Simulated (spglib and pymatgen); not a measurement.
Space group C2/m (No. 12); a = 14.4270 Å, b = 3.8111 Å, c = 8.3955 Å, α = γ = 90.00°, β = 111.16°

| atom | site | symmetry | x | y | z |
|---|---|---|---|---|---|
| Tl | 4i | m | 0.1404 | 0.0000 | 0.0508 |
| Cu | 4i | m | 0.4110 | 0.0000 | 0.3627 |
| Cu | 4i | m | 0.3131 | 0.0000 | 0.5791 |
| Cu | 4i | m | 0.0585 | 0.0000 | 0.4035 |
| S | 4i | m | 0.0238 | 0.5000 | 0.2321 |
| S | 4i | m | 0.1863 | 0.0000 | 0.6686 |

Q: Decompose the zone-centre vibrations into irreducible representations and say which are IR or Raman active.

A: Point group 2/m, 12 atoms in the primitive cell, 36 modes. Γ = 12Ag + 6Bg + 6Au + 12Bu. Acoustic: Au + 2Bu. IR active: 5Au + 10Bu. Raman active: 12Ag + 6Bg. Silent: none. (Labels as in phonopy's character tables, standard setting.)

Coordinates from mp-13829 of the Materials Project (computed, not measured). Worked out with spglib and pymatgen to 0.01 Å.
